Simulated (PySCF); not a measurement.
Gas-phase reaction: AlCH3 + 2 CHF + 2 C2H6 → Al(CH3)F2 + 2 C3H7 (n-propyl)

Computed with PySCF and rigid-rotor harmonic-oscillator thermochemistry at 1 bar. † marks an energy on the PBE0/def2-TZVP geometry and frequencies; other levels use their own. MP2 freezes the core. 6-31G* has spherical d functions here. Open shells (unrestricted): C3H7 (n-propyl) (multiplicity 2); the rest are closed-shell singlets. B3LYP is the form with VWN-RPA correlation. AlCH3, CHF, Al(CH3)F2: computed as isolated molecules; such fragments, hydroxides, amides, oligomers or adducts are transient or little studied in the gas. MP2 isn't extrapolated to the basis-set limit.

MP2/def2-SVP† gives ΔH°(298 K) = -988 kJ.

Problem. What do ωB97X-V/def2-TZVP†, B3LYP/6-31G*, r2SCAN/def2-TZVP† give?

Solution. ωB97X-V/def2-TZVP†: -943 kJ; B3LYP/6-31G*: -916 kJ; r2SCAN/def2-TZVP†: -1024 kJ. For scale, ΔH°(298 K) is -988 kJ at this level, -921 kJ at ωB97M-V/def2-TZVP†, and runs from -1024 to -883 kJ over the 18 levels computed.
